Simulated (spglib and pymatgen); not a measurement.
## ErSnPt in P-62m

Space group P-62m (No. 189); a = b = 7.434 Å, c = 3.982 Å, α = β = 90.00°, γ = 120.00°

| atom | site | symmetry | x | y | z |
|---|---|---|---|---|---|
| Er | 3g | m2m | 0.4050 | 0.4050 | 0.5000 |
| Sn | 3f | m2m | 0.0000 | 0.2600 | 0.0000 |
| Pt | 2c | -6.. | 0.3333 | 0.6667 | 0.0000 |
| Pt | 1b | -62m | 0.0000 | 0.0000 | 0.5000 |

Question: List all atoms of the conventional cell.

Answer: 9 atoms, in fractional coordinates:

```json
[
 {"atom": "Er", "x": "0.0000", "y": "0.5950", "z": "0.5000"},
 {"atom": "Er", "x": "0.4050", "y": "0.4050", "z": "0.5000"},
 {"atom": "Er", "x": "0.5950", "y": "0.0000", "z": "0.5000"},
 {"atom": "Sn", "x": "0.0000", "y": "0.2600", "z": "0.0000"},
 {"atom": "Sn", "x": "0.2600", "y": "0.0000", "z": "0.0000"},
 {"atom": "Sn", "x": "0.7400", "y": "0.7400", "z": "0.0000"},
 {"atom": "Pt", "x": "0.3333", "y": "0.6667", "z": "0.0000"},
 {"atom": "Pt", "x": "0.6667", "y": "0.3333", "z": "0.0000"},
 {"atom": "Pt", "x": "0.0000", "y": "0.0000", "z": "0.5000"}
]
```

The structure is the DFT-relaxed one (GGA, GGA+U or r2SCAN) of Materials Project entry mp-1079826. (spglib and pymatgen; tolerance 0.01 Å.)
